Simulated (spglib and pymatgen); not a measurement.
Space group C2/c (No. 15); a = 11.1826 Å, b = 9.5883 Å, c = 13.7351 Å, α = 90.00°, β = 113.19°, γ = 90.00°

```
atom  site  symmetry       x       y       z
----  ----  --------  ------  ------  ------
Pt      8f         1  0.1738  0.0808  0.5792
C       8f         1  0.3431  0.0610  0.5875
I       8f         1  0.2485  0.2170  0.2790
I       8f         1  0.4331  0.3892  0.0709
O       8f         1  0.0515  0.4515  0.4061
```

**Question.** Decompose the zone-centre vibrations into irreducible representations and say which are IR or Raman active.

**Answer.** Point group 2/m, 20 atoms in the primitive cell, 60 modes. Γ = 15Ag + 15Bg + 15Au + 15Bu. Acoustic: Au + 2Bu. IR active: 14Au + 13Bu. Raman active: 15Ag + 15Bg. Silent: none. (Labels as in phonopy's character tables, standard setting.)

**Question.** State what symmetry allows for the dielectric, piezoelectric and elastic tensors.

**Answer.** 
```
Item                                                                                                         Value
------------------------  ----------------------------------------------------------------------------------------
Point group                                                                                                    2/m
Centre of inversion                                                                                            yes
Chiral (Sohncke) group                                                                                          no
Spontaneous polarisation                                                                                 forbidden
Dielectric tensor                                                       4 independent; non-zero ε11, ε22, ε33, ε13
Piezoelectric tensor                                                                                      all zero
Elastic tensor            13 independent; non-zero C11, C12, C13, C15, C22, C23, C25, C33, C35, C44, C46, C55, C66
```

(Cartesian frame: b along y, a along x; Voigt indices.)

Coordinates from mp-558381 of the Materials Project (computed, not measured). By spglib and pymatgen, symprec 0.01 Å.
